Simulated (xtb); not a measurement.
3-hydroxypropanenitrile (C3H5NO), SMILES N#CCCO. All values are semi-empirical tight-binding results from xtb (GFN2-xTB unless named), good for trends rather than for accurate numbers. Geometry: GFN2-xTB. One conformer was computed; it need not be the lowest.

Optimised geometry:

Bonded distances (Å): N1–C2 1.143, C2–C3 1.439, C3–C4 1.541, C3–H6 1.095, C3–H7 1.094, C4–O5 1.402, C4–H8 1.093, C4–H9 1.099, O5–H10 0.964. Bond angles (°): N1–C2–C3 179.3, C2–C3–C4 111.0, C2–C3–H6 108.6, C2–C3–H7 109.0, C4–C3–H6 110.2, C4–C3–H7 109.4, H6–C3–H7 108.6, C3–C4–O5 112.0, C3–C4–H8 109.7, C3–C4–H9 109.5, O5–C4–H8 105.7, O5–C4–H9 111.3, H8–C4–H9 108.5, C4–O5–H10 109.6.

```yaml
orbital_gap: 5.87 eV
dipole_moment: 3.36 D
zero_point_energy: 48.2 kcal/mol
G − E(el) at 298.15 K (modified RRHO): 30.1 kcal/mol
static polarisability (D4 model): 45.9 bohr³
solvation energy, GFN2-xTB/ALPB(water): -9.6 kcal/mol
solvation energy, GFN2-xTB/ALPB(thf): -9.0 kcal/mol
```

Computed IR lines (harmonic; lines under 4 % of the strongest left out, lines within 3 cm⁻¹ merged):
ν (cm⁻¹): 86 (w), 162 (w), 346 (s), 394 (m), 796 (w), 983 (w), 1005 (w), 1033 (w), 1082 (s), 1224 (m), 1321 (w), 1346 (m), 1427 (w), 2414 (vs), 2890 (m), 2945 (w), 2971 (w), 2987 (w), 3540 (w) (against the strongest line: vs over 80 %, s over 45 %, m over 15 %, w over 4 %, vw less)

**Question.** Give the atomic charges and the Wiberg bond orders between heavy atoms. (The exact figures need the calculation; the answer reports its results.)

**Answer.** charges (e) N1 -0.23, C2 0.11, C3 -0.07, C4 0.09, O5 -0.43, H6 0.07, H7 0.08, H8 0.06, H9 0.03, H10 0.29. Bond orders N1–C2 2.85, C2–C3 1.06, C3–C4 0.96, C4–O5 1.01.
